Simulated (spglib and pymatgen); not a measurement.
A powder of K2TcCl6 is cubic.

Simulated powder pattern, Ag Kα, λ = 0.560885 Å (kinematic, ideal powder, no thermal factors, no anomalous dispersion; the 18 strongest lines at most, above 1 %, up to 2θ = 30°):

| 2θ (°) | I/Imax (%) |
|---|---|
| 5.67 | 88 |
| 6.54 | 31 |
| 9.26 | 39 |
| 10.86 | 39 |
| 11.35 | 50 |
| 13.11 | 100 |
| 14.29 | 13 |
| 14.67 | 15 |
| 16.08 | 18 |
| 17.06 | 23 |
| 18.58 | 68 |
| 19.44 | 22 |
| 21.83 | 16 |
| 22.81 | 23 |
| 23.52 | 13 |
| 24.67 | 10 |
| 26.40 | 11 |
| 29.58 | 30 |

Q: Index the lines and give the lattice centring and cell parameters.

A: With 1/d² = (h² + k² + l²)/a², the values of sin²θ stand in the ratios 3 : 4 : 8 : 11 : 12 : 16 : 19 : 20 : 24 : 27 : 32 : 35 : 44 : 48 : 51 : 56 : 64 : 80. Centring F, a = 9.825 Å, b = 9.825 Å, c = 9.825 Å, α = 90.00°, β = 90.00°, γ = 90.00°. Lines: 5.67° (111), 6.54° (200), 9.26° (220), 10.86° (311), 11.35° (222), 13.11° (400), 14.29° (331), 14.67° (420), 16.08° (422), 17.06° (511)+(333), 18.58° (440), 19.44° (531), 21.83° (622), 22.81° (444), 23.52° (551)+(711), 24.67° (642), 26.40° (800), 29.58° (840). The structure behind the pattern has space group Fm-3m (No. 225); the lines alone need not fix it.

Coordinates from mp-27632 of the Materials Project (computed, not measured). (spglib and pymatgen; tolerance 0.01 Å.)
